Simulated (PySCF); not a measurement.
Lowest empty level (eV) of eight compounds of closed-shell metals: PBE beside ωB97X, computed with PySCF for isolated molecules in the bases named; differences from unrounded values. The eight are the first of their class met in an unordered collection, after screening for sound electronic states; none was chosen by its value. Each molecule has one DFT geometry for both levels.

| molecule | basis | ωB97X | PBE | difference |
|---|---|---|---|---|
| Al(Me)(OH)2(SH2) (CH7AlO2S), SMILES S.[CH3][Al]([OH])[OH] (of its parts, which are bonded in the computed structure), neutral, multiplicity 1 | def2-TZVP | 2.12 | -1.06 | -3.18 |
| Al(F)(GeH3)(OH) (AlFGeH₄O), SMILES [OH][Al]([F])[GeH3] | def2-TZVP | 0.92 | -1.74 | -2.66 |
| C2H5AlBrN, SMILES [NH2][Al]([CH]=C)[Br] | def2-TZVP | 0.93 | -2.01 | -2.94 |
| Be(SMe)(GeH3) (CH₆BeGeS), SMILES [Be]([S]C)[GeH3] | def2-TZVP | 0.50 | [?] | [?] |
| Zn(OMe)(SH) (CH₄OSZn), SMILES C[O][Zn][SH] | def2-TZVP | 0.83 | -1.95 | -2.78 |
| Al(F)(Me)(SiH3) (CH₆AlFSi), SMILES [CH3][Al]([F])[SiH3] | def2-TZVP | 0.45 | -2.22 | -2.68 |
| Al(AsH2)(F)(Me) (CH₅AlAsF), SMILES [CH3][Al]([AsH2])[F] | def2-TZVP | 1.04 | [?] | [?] |
| Al(F)(OMe)(SiH3) (CH6AlFOSi), SMILES C[O][Al]([F])[SiH3] | def2-TZVP | 0.84 | [?] | [?] |

Fill in the missing entries. (The exact figures need the calculation; the answer reports its results.)


- Be(SMe)(GeH3) (CH₆BeGeS), SMILES [Be]([S]C)[GeH3], PBE: -2.30
- Be(SMe)(GeH3) (CH₆BeGeS), SMILES [Be]([S]C)[GeH3], difference: -2.80
- Al(AsH2)(F)(Me) (CH₅AlAsF), SMILES [CH3][Al]([AsH2])[F], PBE: -1.62
- Al(AsH2)(F)(Me) (CH₅AlAsF), SMILES [CH3][Al]([AsH2])[F], difference: -2.66
- Al(F)(OMe)(SiH3) (CH6AlFOSi), SMILES C[O][Al]([F])[SiH3], PBE: -1.87
- Al(F)(OMe)(SiH3) (CH6AlFOSi), SMILES C[O][Al]([F])[SiH3], difference: -2.70

PBE lies below ωB97X in 8 and above it in 0 of the eight; the mean signed difference is -2.80 and the largest -3.18 eV.
